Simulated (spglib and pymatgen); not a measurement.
Nb2VSe4: a form to analyse

```yaml
crystal:
  lattice:
    - [6.92147, -1.77613, 0.00000]
    - [6.92147, 1.77613, 0.00000]
    - [-2.78350, 0.00000, 5.72079]
  atoms:
    - { symbol: Nb, position: [0.74375, 0.74375, 0.67852] }
    - { symbol: Nb, position: [0.25625, 0.25625, 0.32148] }
    - { symbol: V, position: [0.00000, 0.00000, 0.00000] }
    - { symbol: Se, position: [0.63705, 0.63705, 0.97906] }
    - { symbol: Se, position: [0.36295, 0.36295, 0.02094] }
    - { symbol: Se, position: [0.89838, 0.89838, 0.55251] }
    - { symbol: Se, position: [0.10162, 0.10162, 0.44749] }
```

Q: Convert this structure to an XYZ file.

A: 
```xyz
7
Lattice="6.9215 -1.7761 0.0000 6.9215 1.7761 0.0000 -2.7835 0.0000 5.7208" Properties=species:S:1:pos:R:3 pbc="T T T"
Nb     8.4070     0.0000     3.8817
Nb     2.6524     0.0000     1.8391
V      0.0000     0.0000     0.0000
Se     6.0934     0.0000     5.6010
Se     4.9660     0.0000     0.1198
Se    10.8983     0.0000     3.1608
Se     0.1611     0.0000     2.5600
```

Coordinates from mp-1025195 of the Materials Project (computed, not measured). Analysis: spglib and pymatgen, 0.01 Å.
